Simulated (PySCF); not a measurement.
Zn(F)(NH2) (FH2NZn), SMILES [NH2][Zn][F].

Coordinates come from a PBE-D3(BJ)/def2-TZVP optimisation. One conformer was computed; it need not be the lowest.

Method: PySCF with PBE0/def2-TZVPD.

The molecule is in vacuum.

Computed frontier levels, gap, dipole moment and polarisability:
| Item | Value |
|---|---|
| highest occupied level | -7.68 eV |
| lowest empty level | -1.20 eV |
| orbital gap | 6.48 eV |
| dipole moment | 2.66 D |
| quadrupole, principal values (traceless, Buckingham form, about the centre of nuclear charge) | -10.42, 3.46, 6.97 D·Å |
| mean static polarisability | 32.8 bohr³ (4.86 Å³) |
| polarisability, principal values | 27.2, 28.6, 42.5 bohr³ |
